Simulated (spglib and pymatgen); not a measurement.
HfSb₄Mo: one structure

```
CELL_PARAMETERS angstrom
      5.15911    -1.83344     0.00000
      5.15911     1.83344     0.00000
     -4.18047     0.00000     7.32575
ATOMIC_POSITIONS crystal
  Hf 0.15139 0.15139 0.19076
  Sb 0.85895 0.85895 0.47690
  Sb 0.15648 0.15648 0.54617
  Sb 0.39566 0.39566 0.09418
  Sb 0.59104 0.59104 0.88389
  Mo 0.84752 0.84752 0.80810
```

Problem. Give the reciprocal lattice vectors (with 2π) and the volume of the Brillouin zone.

Solution. rows in 1/Å:
```
 0.6089  -1.7135   0.3475
 0.6089   1.7135   0.3475
 0.0000   0.0000   0.8577
```

Zone volume 1.790 Å⁻³.

Problem. Reduce the Γ-centred 7×7×3 Monkhorst–Pack mesh by symmetry and time reversal: how many points are left?

Solution. 44 of 147.

The structure is the DFT-relaxed one (GGA, GGA+U or r2SCAN) of Materials Project entry mp-1224358. (spglib and pymatgen; tolerance 0.01 Å.)
